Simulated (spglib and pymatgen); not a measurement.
Space group P-6m2 (No. 187); a = 5.628 Å, b = 5.628 Å, c = 4.744 Å, α = 90.00°, β = 90.00°, γ = 120.00°

```tsv
atom	site	symmetry	x	y	z
Ba	1a	-6m2	0.0000	0.0000	0.0000
Sr	1d	-6m2	0.3333	0.6667	0.5000
Co	2i	3m.	0.6667	0.3333	0.2496
O	3k	mm2	0.3650	0.1825	0.5000
O	3j	mm2	0.5152	0.0305	0.0000
```

### Question
What layers does a cut along (110) meet, and what is the surface unit cell?

### Answer
Surface mesh 4.744 Å × 9.748 Å, angle 90.0°, area 46.25 Å². The stacking repeats (up to a lateral shift) every 2.814 Å. Layers (atoms within 0.1 Å grouped), per mesh:

```
layer  height (Å)         atoms  gap to next (Å)
-----  ----------  ------------  ---------------
1            0.00            O2             0.26
2            0.27            O2             1.28
3            1.54  Ba Co2 O2 Sr             1.28
```

The structure is the DFT-relaxed one (GGA, GGA+U or r2SCAN) of Materials Project entry mp-1205807. By spglib and pymatgen, symprec 0.01 Å.
